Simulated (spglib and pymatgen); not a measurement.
Input:

```xyz
24
Lattice="5.7585 0.0000 0.0000 0.0000 8.4470 0.0000 -0.6698 0.0000 7.9891" Properties=species:S:1:pos:R:3 pbc="T T T"
Tl     0.1766     6.3895     0.7443
Tl     4.9121     2.0575     7.2447
Tl     5.2470     2.1660     3.2502
Tl    -0.1582     6.2810     4.7389
H      3.0167     5.4553     2.4497
H      2.0720     2.9917     5.5394
H      2.4069     1.2318     1.5448
H      2.6818     7.2152     6.4442
P      2.6731     3.8065     1.0018
P      2.4157     4.6404     6.9872
P      2.7505     8.0300     2.9927
P      2.3382     0.4169     4.9964
O      1.1834     3.9458     1.2915
O      3.9053     4.5011     6.6975
O      4.2402     8.1693     2.7030
O      0.8485     0.2777     5.2860
O      3.2648     2.3919     1.0220
O      1.8239     6.0550     6.9670
O      2.1588     6.6154     2.9725
O      2.9299     1.8316     5.0166
O      3.5557     4.6895     2.0104
O      1.5330     3.7575     5.9787
O      1.8679     0.4660     1.9842
O      3.2208     7.9810     6.0049
```

Problem. Find the space group, the conventional cell and the occupied Wyckoff positions.

Solution. Monoclinic, point group 2/m, Pearson symbol mP24; the primitive cell holds 24 atoms. Sites, in one of the equivalent choices of origin:

Space group P2₁/c (No. 14); a = 5.758 Å, b = 8.447 Å, c = 8.017 Å, α = 90.00°, β = 94.79°, γ = 90.00°

```
atom  site  symmetry       x       y       z
----  ----  --------  ------  ------  ------
Tl      4e         1  0.0415  0.7564  0.0932
H       4e         1  0.4405  0.1458  0.1934
P       4e         1  0.4788  0.4506  0.1254
O       4e         1  0.2243  0.4671  0.1617
O       4e         1  0.5818  0.2832  0.1279
O       4e         1  0.3533  0.0552  0.2484
```

The structure is the DFT-relaxed one (GGA, GGA+U or r2SCAN) of Materials Project entry mp-1190230. Worked out with spglib and pymatgen to 0.01 Å.
